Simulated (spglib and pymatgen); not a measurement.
Rb$_{2}$SbF$_{5}$ in Pnma

Space group Pnma (No. 62); a = 8.556 Å, b = 6.392 Å, c = 12.537 Å, α = β = γ = 90.00°

| atom | site | symmetry | x | y | z |
|---|---|---|---|---|---|
| Rb | 4c | .m. | 0.0105 | 0.2500 | 0.2277 |
| Rb | 4c | .m. | 0.1526 | 0.2500 | 0.5749 |
| Sb | 4c | .m. | 0.1798 | 0.2500 | 0.9365 |
| F | 4c | .m. | 0.3060 | 0.2500 | 0.0994 |
| F | 8d | 1 | 0.1699 | 0.5139 | 0.3830 |
| F | 4a | -1 | 0.0000 | 0.0000 | 0.0000 |
| F | 4c | .m. | 0.0666 | 0.2500 | 0.7875 |

Problem. How many optical modes are there at Γ, of which symmetry, and which show in IR and Raman spectra?

Solution. Point group mmm, 32 atoms in the primitive cell, 96 modes. Γ = 13Ag + 8B1g + 13B2g + 8B3g + 11Au + 16B1u + 11B2u + 16B3u. Acoustic: B1u + B2u + B3u. IR active: 15B1u + 10B2u + 15B3u. Raman active: 13Ag + 8B1g + 13B2g + 8B3g. Silent: 11Au. (Labels as in phonopy's character tables, standard setting.)

Coordinates from mp-1209567 of the Materials Project (computed, not measured). Analysis: spglib and pymatgen, 0.01 Å.
